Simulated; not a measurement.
# GeH (chair-type functionalised monolayer): the G0W0 gap against the k mesh

Aim: the G0W0 gap of GeH (chair-type functionalised monolayer) on a series of meshes, at fixed bands and cutoff.

Method: G0W0 on LDA, plane waves, PAW; PAW set soft_1.

## Step 1: Starting point

The cell holds 4 atoms: 2 Ge and 2 H. Cell: a = 3.966 Å, b = 3.966 Å, c = 30.800 Å, α = 90.0°, β = 90.0°, γ = 120.0°. It derives from Ge1H1. Vacuum lies along c.

The structure was relaxed with LDA. The runs that relaxed it are not among those shown. The Coulomb interaction is cut off across the vacuum.

## Step 2: The 3×3×1 mesh

G0W0 replaces the xc potential by the self-energy, built once from these orbitals. Only a window of levels is corrected, while the sums run over the empty bands that the input names. This step takes PAW set soft_1 files.

File input.yaml:

```yaml
crystal:
  lattice:
    - [3.9656224036, 0.0, 0.0]
    - [-1.9828112018, 3.4343297434, 0.0]
    - [0.0, 0.0, 30.8]
  atoms:
    - { symbol: Ge, position: [0.3333333333, 0.6666666667, 0.5118603261] }
    - { symbol: Ge, position: [0.6666666667, 0.3333333333, 0.4881396739] }
    - { symbol: H, position: [0.3333333333, 0.6666666667, 0.5618823602] }
    - { symbol: H, position: [0.6666666667, 0.3333333333, 0.4381176398] }
  periodic: [true, true, false]
kpoints:
  mp_grid: { grid: [3, 3, 1] }
hamiltonian:
  xc: lda
  pseudopotentials: { kind: paw, paw: { folder: soft_1 }, xc_functional: pbe }
scf:
  occupations: { method: fixed }
gw:
  n_empty_bands: 510
  ecut_chi: 66.0
  qp_bands: [v2, c2]
  qp_kpoints: band_edges
  screening: { model: contour_deformation }
```

Started as:

```bash
dft run input.yaml --threads 2 --pin off --max-ram 73728MiB --backend cuda --events-out ev --progress --plain --runs-dir out --devices 1 --max-vram 13GiB
```

Numbers of over 12 decimals in the logs are rounded to 6 here.

Log:

```text
GPUs: using 1 of 1 available (devices: 1).
Engine: dft, x86_64-unknown-linux-gnu
Pseudopotentials: kind: paw
Pseudopotential: Ge, paw, valence charge 14, recommended cutoff 420 eV (normal), soft_1/Ge.paw
Pseudopotential: H, paw, valence charge 1, recommended cutoff 420 eV (normal), soft_1/H.paw
Functional definition: SPW92
  exchange = slater_x
  correlation = pw_c
device memory: the entry about to start is reckoned to put 1.7 GiB on a device that reports 50.2 GiB free (of which the cap on the GPU budget leaves the run 13.0 GiB)
GPU FFT provider: cuFFT
GPU libraries: cuBLAS 13.8.2, cuFFT 12.4.0, cuSOLVER 12.3.4
Crystal: 4 atoms, lattice volume = 419.473 Å³
Basis set: ecut = 420 eV, 8275 PW (Γ)
Bands: 19, of which v1, the nominal top of the filled ones, is band 15 counted from 1 (14 counted from 0)
Symmetry: 12 space group operations
Space group: P-3m1 (ITA 164), of the structure as read, at distance tolerance 7.5e-5 Å
k-points: 3 of 9
Non-local potential: Ge, projectors of the file, l = 0: 2, l = 1: 2, l = 2: 3, l = 3: 1
Non-local potential: H, projectors of the file, l = 0: 2, l = 1: 1
PAW form: soft (Blöchl's): semilocal exchange-correlation on the pseudo side does not see the compensation charge
PAW frozen core: Ge, regenerated for the run's functional, and the local potential with it (the file was generated under x = pbe(κ = 0.804, μ = 0.219515), c = pbe(β = 0.066725))
PAW one-centre angular grid: Ge, 590 points (default); XC on 64 Gauss nodes
PAW one-centre angular grid: H, 110 points (default); XC on 64 Gauss nodes
Initial density: superposition of atomic densities (neutral atoms: chi_scale 0, normalization atom)
Initial wavefunctions: pseudopotential atomic-orbital guess
GPU buffer pool allocated for 157464 grid points (all kernels)
GPU transforms: local potential and band sums: pruned to the plane-wave sphere, on 25×25×216
Functional: x = slater, c = lda
SCF iter   1: F=—  HF=-8462.323622 eV  |F-HF|=—  |Δ(HF+E_count)|=         —  Δρ=2.14e-2  dr2=1.83e0  ethr=3.10e-3  ⟨swp⟩=7.0  Hψ=274  notcnv=0  defer=3
preconditioner: auto → none  [insulator: Δε(μ)=1.405 eV  Ē_g=9.805 eV  n_scr=16 (ndim 8)  ℏωp=5.7 eV  f_vac=0.792  ε∞_Penn≈1.3]
SCF iter   2: F=—  HF=-8461.726668 eV  |F-HF|=—  |Δ(HF+E_count)|=   5.97e-1  Δρ=8.44e-3  dr2=2.33e-1  ethr=3.10e-3  ⟨swp⟩=3.3  Hψ=111  notcnv=0  defer=5
SCF iter   3: F=—  HF=-8461.652846 eV  |F-HF|=—  |Δ(HF+E_count)|=   7.38e-2  Δρ=1.27e-3  dr2=3.15e-3  ethr=7.78e-4  ⟨swp⟩=3.0  Hψ=91  notcnv=0  defer=6
SCF iter   4: F=—  HF=-8461.652260 eV  |F-HF|=—  |Δ(HF+E_count)|=   5.86e-4  Δρ=3.62e-4  dr2=5.39e-4  ethr=1.05e-5  ⟨swp⟩=4.0  Hψ=137  notcnv=0  defer=5
SCF iter   5: F=—  HF=-8461.652019 eV  |F-HF|=—  |Δ(HF+E_count)|=   2.41e-4  Δρ=7.30e-5  dr2=8.07e-6  ethr=1.80e-6  ⟨swp⟩=2.0  Hψ=109  notcnv=0  defer=5
SCF iter   6: F=—  HF=-8461.652021 eV  |F-HF|=—  |Δ(HF+E_count)|=   1.93e-6  Δρ=6.84e-6  dr2=1.12e-7  ethr=2.69e-8  ⟨swp⟩=3.0  Hψ=100  notcnv=0  defer=5
SCF iter   7: F=-8461.652021 eV  HF=-8461.652021 eV  |F-HF|=2.57e-8  |Δ(HF+E_count)|=   1.57e-7  Δρ=2.66e-6  dr2=3.19e-8  ethr=3.33e-10  ⟨swp⟩=13.0  Hψ=311  notcnv=0
SCF 1 converged in 7 iterations: F = -8461.652021 eV  dr2 = 3.19e-8
[...]
device memory: the entry about to start is reckoned to put 2.1 GiB on a device that reports 50.1 GiB free (of which the cap on the GPU budget leaves the run 13.0 GiB)
NSCF: frozen V_eff on 3 k-points
[...]
device memory: the entry about to start is reckoned to put 4.0 GiB on a device that reports 50.1 GiB free (of which the cap on the GPU budget leaves the run 13.0 GiB)
NSCF: frozen V_eff on 3 k-points
G₀W₀ screening: q 1/3
[... further progress lines ...]
device memory: the entry about to start is reckoned to put 0.8 GiB on a device that reports 49.8 GiB free (of which the cap on the GPU budget leaves the run 13.0 GiB)
NSCF: frozen V_eff on 1 k-points
SCF converged after 7 iterations
Free energy (F): -8461.652021 eV
Harris-Foulkes:  -8461.652021 eV  (|F-HF|=2.57e-8)
Internal energy: -8461.652021 eV  (E = F + TS)
E sigma→0 (E₀):  -8461.652021 eV
Fermi energy:    -4.874254 eV
--- Per-component energies (eV) ---
  E_band       = -676.757297
  E_kinetic    = 212.718593
  E_local      = -45485.545754  (includes V_loc(G=0)·N_el)
  E_nonlocal   = 446.787438
  E_hartree    = 22450.522593
  E_xc         = -158.738197
  E_vxc        = -152.195672  (∫ρ·V_xc dr)
  E_paw        = -3874.330154  (= ΣΔE_a)
  E_vpaw       = -599.575350  (= ΣTr[D̂ρ^β])
  E_aug_tail   = -0.001793  (compensation charges beyond the density's cutoff)
  E_ewald      = 17943.118601
  E_core_change = 3.816653  (= ΣΔE_core)
  E_smearing   = -0.000000  (= −TS)
  E_closure    = 0.000000  (closes the sum)
  Σ components = -8461.652021   (vs F -8461.652021, Δ=0.00e0)
--- Band table (eV) ---
  k-point 0: bands = [... 11 lower, -11.2341, -7.3764, -4.8743, -4.8743, -3.6685, -1.1811, -0.6892, -0.6892]
  k-point 1: bands = [... 11 lower, -11.8103, -8.5197, -7.5171, -6.2089, -2.8634, -0.8111, -0.3161, 0.6819]
  k-point 2: bands = [... 11 lower, -13.4815, -8.4131, -8.0050, -8.0050, -0.8332, -0.3851, -0.3851, 2.1391]
--- G₀W₀: contour deformation, 7 samples at zero and on the imaginary axis and 1 off it, 9 q-points, 510 empty bands' worth ---
  eigenvalues of the whole cell's RPA ε∞ on this k-mesh (on a slab, of 1 + 4πα/V) = 1.1174, 10.4659, 10.4659; static W/v taken at q = 0 is 0.360767
  bands read: the sum over 525 bands ends inside a degenerate multiplet in 2 slots, whose members it reads at an even weight; the widest, k=0: bands 525 to 526 (counted from 1) at 1/2 each
  gw.qp_kpoints: band_edges: 2 of 3 stored k-points solved, in 1 pass; an edge of the gap read off the rows below is read off those points alone
    valence top: of the k-points left out ik 2 came nearest to being solved in a further pass, in band 14 (counted from 1, as in the quasiparticle table): it holds the edge there only if its correction is more favourable than any solved in that band by at least 3.131 eV; those differ by 0.509 eV
    conduction bottom: of the k-points left out ik 2 came nearest to being solved in a further pass, in band 16 (counted from 1, as in the quasiparticle table): it holds the edge there only if its correction is more favourable than any solved in that band by at least 2.566 eV; those differ by 0.269 eV
    ik  band        ε_KS         Σx   Σc(E_QP)       V_xc       Z   E_QP_lin       E_QP  E_QP is
     0    14     -4.8743   -16.2782     1.6349   -14.5496  0.6890    -4.9683    -4.9679  root
     0    15     -4.8743   -16.2782     1.6349   -14.5496  0.6890    -4.9683    -4.9679  root
     0    16     -3.6685    -9.7294    -4.1318   -14.5940  0.6948    -2.8925    -2.9356  root
     0    17     -1.1811    -3.3393    -2.7963    -6.3367  0.7446    -0.9775    -0.9800  root
     1    14     -7.5171   -16.0921     2.7934   -12.6964  0.6715    -8.1461    -8.1194  root
     1    15     -6.2089   -15.7394     1.9238   -13.6628  0.6784    -6.3628    -6.3617  root
     1    16     -2.8634    -7.4205    -4.0370   -11.9211  0.6979    -2.3857    -2.3998  root
     1    17     -0.8111    -4.5939    -3.7337    -8.6855  0.6633    -0.4751    -0.4532  root
```

Wall time 9.6 s (1 × NVIDIA H100 80GB HBM3 (shared by 6 runs) with 2 threads of AMD EPYC 7R13 (Zen 3), shared host); peak memory 1.6 GiB.

In the SCF lines HF is the Harris–Foulkes energy and dr2 the Hartree energy of the density residual, in eV; the loop may stop once dr2 is under the threshold and the program's other checks hold. Hψ counts applications of the Hamiltonian.

This step gave:

| Quantity | Value |
| --- | --- |
| bands summed | 525 |
| plane waves in the screening matrix | 539 |
| q-points in the mesh | 9 |
| G0W0 gap on the mesh | 2.032 eV |
| k of the valence top | 0, 0, 0 |
| k of the conduction bottom | 0, 0, 0 |
| starting gap on the mesh | 1.206 eV |
| Z at the valence top | 0.6890 |
| Z at the conduction bottom | 0.6948 |
| least direct G0W0 gap on the computed points | 2.032 eV |

The gap on the mesh goes from 1.21 eV to 2.03 eV, a correction of +0.83 eV. Between the two edge states, bare exchange in place of the xc potential would open the gap by 6.59 eV, and correlation takes back 5.77 eV.

## Step 3: The 6×6×1 mesh

Only the mesh changes. It samples the long-range screening, which converges on its own terms.

Edit input.yaml of step 2 so:

```diff
@@ -12,3 +12,3 @@
 kpoints:
-  mp_grid: { grid: [3, 3, 1] }
+  mp_grid: { grid: [6, 6, 1] }
 hamiltonian:
```

Log:

```text
GPUs: using 1 of 1 available (devices: 1).
[...]
GPU FFT provider: cuFFT
GPU libraries: cuBLAS 13.8.2, cuFFT 12.4.0, cuSOLVER 12.3.4
Crystal: 4 atoms, lattice volume = 419.473 Å³
Basis set: ecut = 420 eV, 8275 PW (Γ)
Bands: 19, of which v1, the nominal top of the filled ones, is band 15 counted from 1 (14 counted from 0)
[... 1 set-up line left out ...]
[...]
k-points: 7 of 36
[...]
GPU buffer pool allocated for 157464 grid points (all kernels)
[...]
SCF iter   1: F=—  HF=-8462.674155 eV  |F-HF|=—  |Δ(HF+E_count)|=         —  Δρ=2.08e-2  dr2=1.71e0  ethr=3.10e-3  ⟨swp⟩=6.7  Hψ=632  notcnv=0  defer=9
[...]
SCF iter   7: F=-8462.045873 eV  HF=-8462.045873 eV  |F-HF|=1.83e-8  |Δ(HF+E_count)|=   2.79e-8  Δρ=1.42e-6  dr2=1.79e-8  ethr=3.33e-10  ⟨swp⟩=13.6  Hψ=724  notcnv=0
SCF 1 converged in 7 iterations: F = -8462.045873 eV  dr2 = 1.79e-8
[...]
0    15     -4.9678   -15.6478     0.8462   -14.5353  0.7046    -5.2391    -5.2341  root
     0    16     -3.7224   -10.4688    -3.2932   -14.6203  0.7142    -2.7719    -2.8641  root ?
     0    17     -1.2117    -3.3110    -2.6333    -6.4322  0.7572    -0.7048    -0.7236  root
     1    14     -7.0757   -15.4055     1.4896   -13.5817  0.6787    -7.4184    -7.4099  root
     1    15     -5.5285   -15.4049     1.0089   -14.0946  0.6998    -5.8365    -5.8298  root
     1    16     -2.4611    -8.7601    -3.5335   -13.0399  0.7099    -1.6565    -1.7147  root
     1    17     -0.9456    -3.7769    -2.8369    -7.1813  0.7497    -0.3518    -0.3781  root
     2    14     -7.5759   -16.1797     2.6254   -12.7123  0.6804    -8.4986    -8.4178  root
[...]
4    14     -7.5818   -16.1074     2.6077   -12.6644  0.6798    -8.4963    -8.4171  root
     4    15     -6.6739   -14.9030     1.4051   -13.1054  0.6877    -7.0790    -7.0664  root
     4    16     -1.2437    -5.5314    -3.3882    -9.5493  0.7246    -0.5759    -0.6139  root
     4    17     -1.0684    -8.5799    -4.0471   -13.4190  0.6922    -0.2028    -0.2764  root
[key lines of the parts left out:]
SCF converged after 7 iterations
Free energy (F): -8462.045873 eV
Fermi energy:    -4.967841 eV
```

It took 21 s on 1 × NVIDIA H100 80GB HBM3 (shared by 6 runs) with 2 threads; peak memory 2.1 GiB; 28 s of CPU time.

Numbers from this step:

```yaml
bands_summed: 525
plane_waves_in_the_screening_matrix: 539
q_points_in_the_mesh: 36
g0w0_gap_on_the_mesh: 2.370 eV
k_of_the_valence_top: 0, 0, 0
k_of_the_conduction_bottom: 0, 0, 0
starting_gap_on_the_mesh: 1.245 eV
z_at_the_valence_top: 0.7046
z_at_the_conduction_bottom: 0.7142
least_direct_g0w0_gap_on_the_computed_points: 2.370 eV
```

Against the run with 3×3×1 mesh, 510 empty bands, screening to 66 eV, PAW set soft_1 files, the gap moves by +0.34 eV, while the start moved by +0.04 eV.

## Step 4: The 9×9×1 mesh

Edit input.yaml of step 3 so:

```diff
@@ -12,3 +12,3 @@
 kpoints:
-  mp_grid: { grid: [6, 6, 1] }
+  mp_grid: { grid: [9, 9, 1] }
 hamiltonian:
```

Log:

```text
GPUs: using 1 of 1 available (devices: 1).
[...]
GPU FFT provider: cuFFT
GPU libraries: cuBLAS 13.8.2, cuFFT 12.4.0, cuSOLVER 12.3.4
Crystal: 4 atoms, lattice volume = 419.473 Å³
Basis set: ecut = 420 eV, 8275 PW (Γ)
Bands: 19, of which v1, the nominal top of the filled ones, is band 15 counted from 1 (14 counted from 0)
[... 1 set-up line left out ...]
[...]
k-points: 12 of 81
[...]
3    14     -7.5820   -16.1885     2.5377   -12.7140  0.7002    -8.6156    -8.5189  root ?
[...]
5    14     -7.3589   -15.4821     1.5725   -13.4718  0.6890    -7.8079    -7.7966  root
     5    15     -5.8709   -15.0321     0.9182   -13.7105  0.7206    -6.2842    -6.2743  root
     5    16     -1.7994    -9.4511    -3.6148   -13.9658  0.7242    -0.8115    -0.8995  root
     5    17     -1.3115    -6.0899    -3.3336   -10.1378  0.7416    -0.5532    -0.5974  root
[key lines of the parts left out:]
SCF converged after 7 iterations
Free energy (F): -8462.066669 eV
Fermi energy:    -4.977607 eV
```

The job ended after 39 s (1 × NVIDIA H100 80GB HBM3 (shared by 6 runs) with 2 threads; peak memory 2.6 GiB; 58 s of CPU time).

This step gave:

```yaml
bands_summed: 525
plane_waves_in_the_screening_matrix: 539
g0w0_gap_on_the_mesh: 2.534 eV
k_of_the_valence_top: 0, 0, 0
k_of_the_conduction_bottom: 0, 0, 0
starting_gap_on_the_mesh: 1.250 eV
least_direct_g0w0_gap_on_the_computed_points: 2.534 eV
```

Against the run with 6×6×1 mesh, 510 empty bands, screening to 66 eV, PAW set soft_1 files, the gap moves by +0.16 eV.

## Step 5: The meshes together

Times are wall times on 1 × NVIDIA H100 80GB HBM3 (shared by 6 runs) with 2 threads of AMD EPYC 7R13 (Zen 3), shared host, good to a factor of about two.

```
 mesh  points  irreducible  start (eV)  G0W0 (eV)  shift (eV)  mean of 1 + 4πα/V (set by the cell height)   time
3×3×1       9            3       1.206      2.032      +0.826                                        7.35  9.6 s
6×6×1      36            7       1.245      2.370      +1.125                                        3.15   21 s
9×9×1      81           12       1.250      2.534      +1.284                                        2.39   39 s
```

## Step 6: Results

| Quantity | Value |
| --- | --- |
| 3×3×1 | 2.032 eV (shift +0.826) |
| 6×6×1 | 2.370 eV (shift +1.125) |
| 9×9×1 | 2.534 eV (shift +1.284) |
| settings | LDA start, 510 empty bands, 66 eV |

What this shows: The shift is +0.83 eV on 3×3×1 and +1.28 eV on 9×9×1; the last step moves it by +0.159 eV. The mean of 1 + 4πα/V (set by the cell height) ranges from 2.39 to 7.35 and ends at 2.39; the coarsest mesh overstates it. From 9 to 81 points the time grows 4.1-fold. Bands and cutoff are modest here, so the values stand off the basis limit. The mesh in the plane is coarse for a sheet; gap and any exciton binding can still move on denser ones. The many-body steps are scalar-relativistic: spin-orbit coupling is not in them. The program marks a band-edge row as in doubt, so the gap is less sure than its digits.

[Paths, hosts, dates, memory and timing lines, banners, echoed tables and standing remarks are left out of the program output.]

[Logs are printed without paths, hosts, clocks, repeated set-up lines and the standing remarks that a program may print on its own settings, such as how far it seeks lower states.]

[Runs of the session that timed out or met a known fault of the program may be left out.]

[Cells called generated may have been cut or substituted from an entry of the Crystallography Open Database or the Materials Project.]

[Hosts, paths, dates, database ids (printed as entryN), source tags and the programs' standing remarks are cut or masked in the printed files.]
